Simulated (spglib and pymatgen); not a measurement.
## HfSb4Mo in Cm

```cif
data_Hf2Mo2Sb8
_chemical_formula_sum 'Hf2 Sb8 Mo2'
_space_group_name_H-M_alt 'Cm'
_space_group_IT_number 8
_space_group_name_Hall 'C -2y'
_cell_length_a 10.31821
_cell_length_b 3.66689
_cell_length_c 8.43463
_cell_angle_alpha 90.000
_cell_angle_beta 119.711
_cell_angle_gamma 90.000
loop_
_atom_site_label
_atom_site_type_symbol
_atom_site_symmetry_multiplicity
_atom_site_Wyckoff_symbol
_atom_site_fract_x
_atom_site_fract_y
_atom_site_fract_z
_atom_site_occupancy
Hf1 Hf 2 a 0.15139 0.00000 0.19076 1
Sb1 Sb 2 a 0.35895 0.50000 0.47690 1
Sb2 Sb 2 a 0.15648 0.00000 0.54617 1
Sb3 Sb 2 a 0.39566 0.00000 0.09418 1
Sb4 Sb 2 a 0.09104 0.50000 0.88389 1
Mo1 Mo 2 a 0.34752 0.50000 0.80810 1
```

Question: Decompose the zone-centre vibrations into irreducible representations and say which are IR or Raman active.

Answer: Point group m, 6 atoms in the primitive cell, 18 modes. Γ = 12A' + 6A''. Acoustic: 2A' + A''. IR active: 10A' + 5A''. Raman active: 10A' + 5A''. Silent: none. (Labels as in phonopy's character tables, standard setting.)

Question: Which tensor components does the point group allow?

Answer: 
| Item | Value |
|---|---|
| Point group | m |
| Centre of inversion | no |
| Chiral (Sohncke) group | no |
| Spontaneous polarisation | allowed, components x, z |
| Dielectric tensor | 4 independent; non-zero ε11, ε22, ε33, ε13 |
| Piezoelectric tensor | 10 independent; non-zero d11, d12, d13, d15, d24, d26, d31, d32, d33, d35 |
| Elastic tensor | 13 independent; non-zero C11, C12, C13, C15, C22, C23, C25, C33, C35, C44, C46, C55, C66 |

(Cartesian frame: b along y, a along x; Voigt indices.)

Coordinates from mp-1224358 of the Materials Project (computed, not measured). By spglib and pymatgen, symprec 0.01 Å.
